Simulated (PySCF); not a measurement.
Gas-phase reaction: i-Si4H10 ⇌ 2 SiH4 + 2 SiH

Computed with PySCF and rigid-rotor harmonic-oscillator thermochemistry at 1 bar. † marks an energy on the PBE0/def2-TZVP geometry and frequencies; other levels use their own. CCSD(T) freezes the core. 6-31G* has spherical d functions here. Open shells (unrestricted): SiH (multiplicity 2); the rest are closed-shell singlets. Spin-orbit splitting is ignored; it lowers the true energy and changes the entropy of SiH. B3LYP is the form with VWN-RPA correlation. CCSD(T) isn't extrapolated to the basis-set limit.

| level | ΔH°(298 K), kJ |
|---|---|
| B3LYP/def2-TZVP† | 605 |
| CCSD(T)/def2-SVP† | ___ |
| HF/6-31G* | 496 |
| M06-2X/def2-TZVP† | 648 |
| PBE/def2-SVP | 680 |
| PBE/def2-TZVP† | ___ |
| PBE0/def2-SVP† | ___ |
| ωB97M-V/def2-TZVP† | ___ |

Fill in the missing entries.


- CCSD(T)/def2-SVP†, ΔH°(298 K), kJ: 604
- PBE/def2-TZVP†, ΔH°(298 K), kJ: 673
- PBE0/def2-SVP†, ΔH°(298 K), kJ: 683
- ωB97M-V/def2-TZVP†, ΔH°(298 K), kJ: 653
